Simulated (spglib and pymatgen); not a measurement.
Consider the following.

```cif
data_Au7Rb4Sn2
_chemical_formula_sum 'Rb4 Sn2 Au7'
_space_group_name_H-M_alt 'P 1'
_space_group_IT_number 1
_cell_length_a 10.49004
_cell_length_b 10.49004
_cell_length_c 10.49004
_cell_angle_alpha 38.202
_cell_angle_beta 38.202
_cell_angle_gamma 38.202
loop_
_space_group_symop_operation_xyz
  'x, y, z'
loop_
_atom_site_label
_atom_site_type_symbol
_atom_site_fract_x
_atom_site_fract_y
_atom_site_fract_z
_atom_site_occupancy
Rb1 Rb 0.68418 0.68418 0.68418 1
Rb2 Rb 0.31582 0.31582 0.31582 1
Rb3 Rb 0.18844 0.18844 0.18844 1
Rb4 Rb 0.81156 0.81156 0.81156 1
Sn1 Sn 0.45006 0.45006 0.45006 1
Sn2 Sn 0.54994 0.54994 0.54994 1
Au1 Au 0.21268 0.21268 0.80761 1
Au2 Au 0.78732 0.78732 0.19239 1
Au3 Au 0.80761 0.21268 0.21268 1
Au4 Au 0.19239 0.78732 0.78732 1
Au5 Au 0.21268 0.80761 0.21268 1
Au6 Au 0.78732 0.19239 0.78732 1
Au7 Au 0.00000 0.00000 0.00000 1
```

Question: What is the symmetry of this crystal? Give space group, standard cell and sites.

Answer: Trigonal, point group -3m, Pearson symbol hR13; the primitive cell holds 13 atoms. Sites, in one of the equivalent choices of origin:

Space group R-3m, hexagonal axes (No. 166); a = b = 6.8653 Å, c = 29.1371 Å, α = β = 90.00°, γ = 120.00°

| atom | site | symmetry | x | y | z |
|---|---|---|---|---|---|
| Rb | 6c | 3m | 0.0000 | 0.0000 | 0.3158 |
| Rb | 6c | 3m | 0.0000 | 0.0000 | 0.1884 |
| Sn | 6c | 3m | 0.0000 | 0.0000 | 0.4501 |
| Au | 18h | .m | 0.1350 | 0.2700 | 0.0777 |
| Au | 3a | -3m | 0.0000 | 0.0000 | 0.0000 |

Structure: Materials Project mp-30416, relaxed with DFT. By spglib and pymatgen, symprec 0.01 Å.
